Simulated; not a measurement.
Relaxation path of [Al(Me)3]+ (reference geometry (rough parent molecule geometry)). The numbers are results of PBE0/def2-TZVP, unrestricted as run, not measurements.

```xyz
13

Al    -0.0080     0.0022     0.0039
C     -1.4009    -1.4198    -0.1546
H     -1.1353    -2.1802    -0.8964
H     -2.3739    -1.0209    -0.4616
H     -1.5584    -1.9575     0.7867
C     -0.1679     1.6914    -1.0487
H      0.6170     1.7824    -1.8069
H     -0.0843     2.5866    -0.4229
H     -1.1232     1.7637    -1.5797
C      1.5608    -0.2684     1.2087
H      1.9816     0.6788     1.5633
H      2.3803    -0.7982     0.7118
H      1.3121    -0.8601     2.0964
```
Charge +1, spin multiplicity 2.

Energy above the end point at the optimiser's evaluations (trial steps that it rejected included):

```
evaluation | kcal/mol
        1 | ############################## 17.92
        3 | ### 1.96
        5 | # 0.32
        7 |  0.13
        9 |  0.11
       12 |  0.09
       14 |  0.06
       16 |  0.05
       18 |  0.04
       20 |  0.05
       22 |  0.02
       24 |  0.01
       26 |  0.01
       28 |  0.01
       30 |  0.01
       33 |  0.01
       35 |  0.00
       37 |  0.00
       39 |  0.00
       41 |  0.00
```

Distances along the way (Å):

```tsv
evaluation	Al1–C10	Al1–C2	Al1–C6
1	2.00	2.00	2.00
9	2.27	1.92	1.93
17	2.24	1.93	1.93
25	2.27	1.92	1.93
33	2.27	1.92	1.93
41	2.27	1.92	1.93
```

Outcome: the intended bonds are there, in a shape that is planar with angles of 105°, 106° and 150°; minimum (C1). <S²> = 0.76.
